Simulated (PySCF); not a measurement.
Gas-phase reaction: 6 CH2NH ⇌ 4 N + 2 (CH3)2NH + C2H4

Method: PySCF energies (xtb for GFN2) plus ideal-gas RRHO corrections (1 bar). † marks an energy on the PBE0/def2-TZVP geometry and frequencies; other levels use their own. MP2 and CCSD(T) freeze the core. Open shells (unrestricted): N (multiplicity 4); the rest are closed-shell singlets. GFN2 has no spin-polarisation term. CH2NH: computed as isolated molecules; such fragments, hydroxides, amides, oligomers or adducts are transient or little studied in the gas. MP2 isn't extrapolated to the basis-set limit; its ΔH°(298 K) is 1211.6 kJ in def2-SVP and 1334.5 kJ in def2-TZVPP. CCSD(T) isn't extrapolated to the basis-set limit; its ΔH°(298 K) is 1172.4 kJ in def2-SVP and 1273.6 kJ in def2-TZVPP. The harmonic model lacks anharmonicity and excited electronic states, which grow with temperature; levels with a mode under 35 cm⁻¹ are left out. Internal rotation in (CH3)2NH is treated as a harmonic vibration of one conformer, which makes the entropy rough.

| level | ΔE electronic, kJ | ΔH°(298 K), kJ | ΔS°(298 K), J/K | ΔG°(1200 K), kJ |
|---|---|---|---|---|
| CCSD(T)/def2-SVP† | 1181 | 1172 | 13 | 1127 |
| GFN2-xTB | 2653 | 2656 | 13 | 2615 |
| HF/def2-TZVP† | 411 | 402 | 13 | 357 |
| M06-2X/def2-TZVP† | 1354 | 1346 | 13 | 1301 |
| MP2/def2-SVP† | 1220 | 1212 | 13 | 1166 |
| PBE/def2-SVP | 1533 | 1527 | 11 | 1483 |
| PBE0/def2-QZVP† | 1375 | 1366 | 13 | 1321 |
| PBE0/def2-SVP† | 1336 | 1328 | 13 | 1283 |
| PBE0/def2-TZVP | 1363 | 1355 | 13 | 1309 |
| r2SCAN/def2-TZVP† | 1324 | 1315 | 13 | 1270 |
| ωB97X-V/def2-TZVP† | 1381 | 1373 | 13 | 1327 |
ΔH° is lowest at HF/def2-TZVP† and highest at GFN2-xTB. No reference value is set beside these.
